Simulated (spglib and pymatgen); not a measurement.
# Pr(InPt)2 in P2₁/m

Space group P2₁/m (No. 11); a = 10.2900 Å, b = 4.5106 Å, c = 10.3027 Å, α = γ = 90.00°, β = 117.18°

| atom | site | symmetry | x | y | z |
|---|---|---|---|---|---|
| Pr | 2e | m | 0.2096 | 0.2500 | 0.9523 |
| Pr | 2e | m | 0.2891 | 0.2500 | 0.5964 |
| In | 2e | m | 0.4462 | 0.2500 | 0.3535 |
| In | 2e | m | 0.5767 | 0.2500 | 0.1194 |
| In | 2e | m | 0.1020 | 0.2500 | 0.2261 |
| In | 2e | m | 0.0401 | 0.7500 | 0.4052 |
| Pt | 2e | m | 0.2974 | 0.7500 | 0.3744 |
| Pt | 2e | m | 0.4204 | 0.7500 | 0.1564 |
| Pt | 2e | m | 0.8709 | 0.2500 | 0.2967 |
| Pt | 2e | m | 0.1007 | 0.7500 | 0.0722 |

Question: Decompose the zone-centre vibrations into irreducible representations and say which are IR or Raman active.

Answer: Point group 2/m, 20 atoms in the primitive cell, 60 modes. Γ = 20Ag + 10Bg + 10Au + 20Bu. Acoustic: Au + 2Bu. IR active: 9Au + 18Bu. Raman active: 20Ag + 10Bg. Silent: none. (Labels as in phonopy's character tables, standard setting.)

Question: State what symmetry allows for the dielectric, piezoelectric and elastic tensors.

Answer: 
```
Quantity                                                                                                    Result
------------------------  ----------------------------------------------------------------------------------------
Point group                                                                                                    2/m
Centre of inversion                                                                                            yes
Chiral (Sohncke) group                                                                                          no
Spontaneous polarisation                                                                                 forbidden
Dielectric tensor                                                       4 independent; non-zero ε11, ε22, ε33, ε13
Piezoelectric tensor                                                                                      all zero
Elastic tensor            13 independent; non-zero C11, C12, C13, C15, C22, C23, C25, C33, C35, C44, C46, C55, C66
```

(Cartesian frame: b along y, a along x; Voigt indices.)

The structure is the DFT-relaxed one (GGA, GGA+U or r2SCAN) of Materials Project entry mp-1210096. Analysis: spglib and pymatgen, 0.01 Å.
